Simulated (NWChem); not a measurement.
CH5FOSi2; SMILES O=C[SiH2][SiH2]F

```xyz
10

O      0.9981    -2.3325     0.5046
C      0.5238    -1.8009    -0.4662
Si    -0.9709    -0.5765    -0.2973
Si    -0.1649     1.4582     0.5530
F      0.8975     2.0687    -0.5251
H      0.9575    -1.9894    -1.4878
H     -1.6269    -0.3661    -1.6248
H     -1.9432    -1.1608     0.6744
H      0.5466     1.2446     1.8452
H     -1.2644     2.4503     0.7337
```
Atoms are numbered in this order, from 1.

All runs: NWChem. Geometry: optimised at PBE0/def2-SVP. Level: PBE/def2-SVP with SMD (1 M gas to 1 M solution), gas-phase geometry. Reactions with the solvent are ignored.

Predict the results for solvent N,N-dimethylformamide. Quantities: solvation free energy (kcal/mol); cavity-dispersion-structure term (kcal/mol); dipole in solution (D).


- solvation free energy (kcal/mol) = -2.7
- cavity-dispersion-structure term (kcal/mol) = 0.4
- dipole in solution (D) = 1.96
